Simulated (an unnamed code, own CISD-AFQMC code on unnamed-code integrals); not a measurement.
HOS, SMILES `O[S+]` (lower triplet) (charge 1, multiplicity 3). This triplet lies 0.54 eV below the relaxed singlet at the level composite: frozen-core CCSD(T) with HF/cc-pV5Z and the correlation energy extrapolated as X^-3 from cc-pVQZ and cc-pV5Z, plus CCSDT(Q) minus CCSD(T) in cc-pVDZ // B3LYP-D3(BJ)/def2-TZVP (unnamed code).

Z-matrix (Å, degrees):
```
O
H 1 0.9864
S 1 1.5374 2 122.58
```
Charge +1, spin multiplicity 3.

Frozen-core energies in cc-pVDZ from the unnamed code at a geometry from B3LYP-D3(BJ)/def2-TZVP; the HF reference has <S^2> = 2.02 and the T1 diagnostic is 0.025.

| level | energy (Ha) |
|---|---|
| HF | -472.61409 |
| MP2 | -472.89453 |
| CCSD | -472.91449 |
| CCSD(T) | -472.92271 |

Estimate the energies of CCSDT, CCSDT(Q), phaseless AFQMC, CISD trial (own CISD-AFQMC code on the unnamed code integrals; ±0.38 mHa) and CCSDTQ, and give each level's difference from CCSDTQ.


| level | energy (Ha) | difference from CCSDTQ (mHa) |
|---|---|---|
| MP2 | -472.89453 | 29.70 |
| CCSD | -472.91449 | 9.74 |
| CCSD(T) | -472.92271 | 1.52 |
| CCSDT | -472.92340 | 0.82 |
| CCSDT(Q) | -472.92436 | -0.13 |
| phaseless AFQMC, CISD trial (own CISD-AFQMC code on the unnamed code integrals; ±0.38 mHa) | -472.92438 | -0.15 |
| CCSDTQ | -472.92423 | 0.00 |
